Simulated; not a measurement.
Trial structure: [GeH3(tBu)]+, start shape: square planar, trans C/H, H/H.

```xyz
17

Ge     0.0012     1.8682    -0.0020
C      0.0012    -0.1366    -0.0020
C      0.0585    -0.6379     1.4372
C      1.2170    -0.6431    -0.7704
C     -1.2757    -0.6406    -0.6662
H     -1.4955     1.8682    -0.0020
H      0.0012     3.3698    -0.0020
H      1.5000     1.8682    -0.0020
H      0.0662    -1.7297     1.4631
H      0.9592    -0.2793     1.9340
H     -0.8079    -0.2901     1.9988
H      2.1381    -0.2951    -0.3034
H      1.1981    -0.2852    -1.8006
H      1.2337    -1.7330    -0.7875
H     -1.3293    -0.3095    -1.7044
H     -2.1550    -0.2634    -0.1391
H     -1.3110    -1.7308    -0.6515
```
Charge +1, spin multiplicity 2.

**Question.** What does the optimisation end at, by PBE0/def2-TZVP, unrestricted as run?

**Answer.** After 19 energy evaluations the energy has fallen by 2.83 eV and the intended bonds are there, in a shape that is four-coordinate with largest angles of 117° and 117°. The end point (C3v): minimum.

Final distances Ge1–C2 2.301 Å, Ge1–H6 1.524 Å, Ge1–H7 1.524 Å, Ge1–H8 1.524 Å; angles at Ge1 100, 100, 100, 117, 117, 117°.

At the end point <S²> = 0.75. Bonds are judged by distance (1.2 times the sum of covalent radii, 1.32 for bridging hydrogen, 1.5 where pieces are held stiffly; atoms across a flat four-ring of two O, N, S or halogen bridges, and doubly bridged s-block atoms, are not joined).
